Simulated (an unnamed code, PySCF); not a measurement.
Gas-phase reaction (SMILES): FC(F)(F)CCl + 4 C (CH4) → CC (C2H6) [ethane] + CCl (CH3Cl) [chloromethane] + 3 CF (CH3F); bond separation energy.

Each molecule is optimised on its own at B3LYP-D3(BJ)/def2-TZVP (unnamed code), one conformer each, not searched for the lowest. Correlated levels leave the core frozen unless marked. Spin-orbit coupling is left out. Non-relativistic. Basis-set limits of correlation are two-point, X^-3; Hartree-Fock from the larger set. [CCSD(T)-MP2]/basis is that difference in the basis named. Thermal terms are rigid-rotor harmonic-oscillator values from B3LYP-D3(BJ) frequencies (unnamed code or PySCF) at 298.15 K and 1 atm. 1 Eh = 627.5095 kcal/mol.

| species | E, RI-MP2/CBS(cc-pV(T+d)Z,cc-pV(Q+d)Z)+[CCSD(T)-MP2]/cc-pV(T+d)Z (unnamed code) (Eh) | E, B3LYP-D3(BJ)/def2-TZVPD (unnamed code + dftd3) (Eh) | H - E (Eh) | G - E (Eh) |
|---|---|---|---|---|
| FC(F)(F)CCl | -836.45493 | -837.36070 | 0.05018 | 0.01312 |
| C (CH4) | -40.46125 | -40.53958 | 0.04840 | 0.02728 |
| CC (C2H6) | -79.71807 | -79.86964 | 0.07887 | 0.05302 |
| CCl (CH3Cl) | -499.62820 | -500.16268 | 0.04161 | 0.01500 |
| CF (CH3F) | -139.63110 | -139.81090 | 0.04297 | 0.01769 |

Task: Work out ΔE and ΔH, ΔG, ΔS and the equilibrium constant at 298.15 K at the first level, then ΔH at the second.

Result: 
1. ΔE = [(-79.71807) + (-499.62820) + 3×(-139.63110)] - [(-836.45493) + 4×(-40.46125)] = 0.06036 Eh = 37.9 kcal/mol at RI-MP2/CBS(cc-pV(T+d)Z,cc-pV(Q+d)Z)+[CCSD(T)-MP2]/cc-pV(T+d)Z.
2. The terms H - E add up to 0.00561 Eh, so ΔH = (0.06036 + (0.00561))×627.5095 = 41.4 kcal/mol.
3. The terms G - E add up to -0.00115 Eh, so ΔG = 37.2 kcal/mol, and ΔS = (0.00561 - (-0.00115))×627509.5/298.15 = 14.2 cal/(mol K).
4. log10 K = -ΔG/(RT ln 10) = -27.3, with RT ln 10 = 1.3642 kcal/mol.
5. At B3LYP-D3(BJ)/def2-TZVPD the same steps give ΔE = 33.9 and ΔH = 37.4 kcal/mol, a shift of -4.0 from the first level.
6. These values are not checked against measurement here, since the tables used lack a sound gas-phase enthalpy of formation for at least one species.
